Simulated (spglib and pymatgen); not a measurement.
GdGa: orthorhombic, a = 4.2544 Å, b = 11.0762 Å, c = 4.1430 Å, α = 90.00°, β = 90.00°, γ = 90.00°.

### Question
Compute d for (012) and (-1 1 3) and their interplanar angle.

### Answer
d(012) = 2.036 Å, d(-1 1 3) = 1.304 Å, angle between normals 18.2°; both lie in the zone [1 -2 1].

### Question
Compute d for (0 3 -2) and (-1 3 0) and their interplanar angle.

### Answer
d(0 3 -2) = 1.807 Å, d(-1 3 0) = 2.788 Å, angle between normals 68.3°; both lie in the zone [623].

### Question
Compute d for (213) and (3 1 -1) and their interplanar angle.

### Answer
d(213) = 1.152 Å, d(3 1 -1) = 1.332 Å, angle between normals 75.3°; both lie in the zone [-4 11 -1].

The structure is the DFT-relaxed one (GGA, GGA+U or r2SCAN) of Materials Project entry mp-20353. By spglib and pymatgen, symprec 0.01 Å.
